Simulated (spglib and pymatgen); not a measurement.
**TiPd3 in Pm-3m**

```cif
data_Pd3Ti
_chemical_formula_sum 'Ti1 Pd3'
_space_group_name_H-M_alt 'Pm-3m'
_space_group_IT_number 221
_space_group_name_Hall '-P 4 2 3'
_cell_length_a 3.89766
_cell_length_b 3.89766
_cell_length_c 3.89766
_cell_angle_alpha 90.000
_cell_angle_beta 90.000
_cell_angle_gamma 90.000
loop_
_atom_site_label
_atom_site_type_symbol
_atom_site_symmetry_multiplicity
_atom_site_Wyckoff_symbol
_atom_site_fract_x
_atom_site_fract_y
_atom_site_fract_z
_atom_site_occupancy
Ti1 Ti 1 a 0.00000 0.00000 0.00000 1
Pd1 Pd 3 c 0.00000 0.50000 0.50000 1
```

Problem. Do the factor-group analysis of the Γ-point phonons.

Solution. Point group m-3m, 4 atoms in the primitive cell, 12 modes. Γ = 3T1u + T2u. Acoustic: T1u. IR active: 2T1u. Raman active: none. Silent: T2u. (Labels as in phonopy's character tables, standard setting.)

Structure: Materials Project mp-636328, relaxed with DFT. By spglib and pymatgen, symprec 0.01 Å.
